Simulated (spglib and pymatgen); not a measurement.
Consider the following.

```
Dy2InGe2
1.0
    7.38523     0.00000     0.00000
    0.00000     7.38523     0.00000
    0.00000     0.00000     4.15174
Dy In Ge
4 2 4
Cartesian
  1.32358   2.36903   2.07587
  6.06165   5.01620   2.07587
  5.01620   1.32358   2.07587
  2.36903   6.06165   2.07587
  0.00000   0.00000   0.00000
  3.69261   3.69261   0.00000
  0.88446   4.57707   0.00000
  6.50077   2.80816   0.00000
  2.80816   0.88446   0.00000
  4.57707   6.50077   0.00000
```

Problem. Determine the space group and list the independent atoms.

Solution. Tetragonal, point group 4/mmm, Pearson symbol tP10; the primitive cell holds 10 atoms. Sites, in one of the equivalent choices of origin:

Space group P4/mbm (No. 127); a = b = 7.3852 Å, c = 4.1517 Å, α = β = γ = 90.00°

```csv
atom,site,symmetry,x,y,z
Dy,4h,m.2m,0.1792,0.3208,0.5000
In,2a,4/m..,0.0000,0.0000,0.0000
Ge,4g,m.2m,0.3802,0.1198,0.0000
```

Coordinates from mp-569877 of the Materials Project (computed, not measured). Analysis: spglib and pymatgen, 0.01 Å.
